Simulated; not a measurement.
Members of the series Al-XY, Y = fluoro; each row names its spin state. All species are isolated molecules in the gas phase. One relaxed conformer stands for each flexible species; it need not be the lowest. Strings in code marks are SMILES.

Quantity: adiabatic spin-state energy, in eV. The DFT solution of `[F][Al-][AlH2]` is unstable or spin-contaminated; the geometry comes from it. HF references are unrestricted for open shells and restricted for singlets. The restricted reference of `[F][Al-][Cl]`, `[OH][Al-][F]`, `[F][Al-][SiH3]`, `[F][Al-][SH]`, `[F][Al-][AlH2]` and `[F][AlH-]` is unstable towards unrestricted orbitals.

A: `[F][Al-][AlH2]`: multiplicity 3 minus multiplicity 1
B: `[F][Al-][SH]`: multiplicity 3 minus multiplicity 1
C: `[F][Al-][Cl]`: multiplicity 3 minus multiplicity 1
D: `[F][AlH-]`: multiplicity 3 minus multiplicity 1
E: `[F][Al-][SiH3]`: multiplicity 3 minus multiplicity 1
F: `[OH][Al-][F]`: multiplicity 3 minus multiplicity 1

Problem. Rank these by adiabatic spin-state energy (lowest first), as frozen-core CCSD(T)/aug-cc-pVTZ // PBE0-D3(BJ)/def2-TZVPD gives it.

Solution. A (0.225 eV), E (1.05 eV), D (1.08 eV), B (1.76 eV), F (1.86 eV), C (1.95 eV)
